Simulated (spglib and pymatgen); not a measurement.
A powder of Cs2KScF6 is cubic.

Simulated powder pattern, Co Kα, λ = 1.79026 Å (kinematic, ideal powder, no thermal factors, no anomalous dispersion; the 18 strongest lines at most, above 1 %, up to 2θ = 90°):

| 2θ (°) | I/Imax (%) |
|---|---|
| 19.13 | 1.9 |
| 22.12 | 19 |
| 31.49 | 100 |
| 38.82 | 32 |
| 45.13 | 39 |
| 50.82 | 12 |
| 56.07 | 37 |
| 59.80 | 1.1 |
| 65.74 | 23 |
| 70.29 | 6.5 |
| 74.71 | 19 |
| 79.05 | 10 |
| 83.32 | 7.5 |
| 87.55 | 2.6 |

Q: What lattice and cell parameters give these lines?

A: With 1/d² = (h² + k² + l²)/a², the values of sin²θ stand in the ratios 3 : 4 : 8 : 12 : 16 : 20 : 24 : 27 : 32 : 36 : 40 : 44 : 48 : 52. Centring F, a = 9.330 Å, b = 9.330 Å, c = 9.330 Å, α = 90.00°, β = 90.00°, γ = 90.00°. Lines: 19.13° (111), 22.12° (200), 31.49° (220), 38.82° (222), 45.13° (400), 50.82° (420), 56.07° (422), 59.80° (511)+(333), 65.74° (440), 70.29° (442)+(600), 74.71° (620), 79.05° (622), 83.32° (444), 87.55° (640). The structure behind the pattern has space group Fm-3m (No. 225); the lines alone need not fix it.

Coordinates from mp-1113131 of the Materials Project (computed, not measured). By spglib and pymatgen, symprec 0.01 Å.
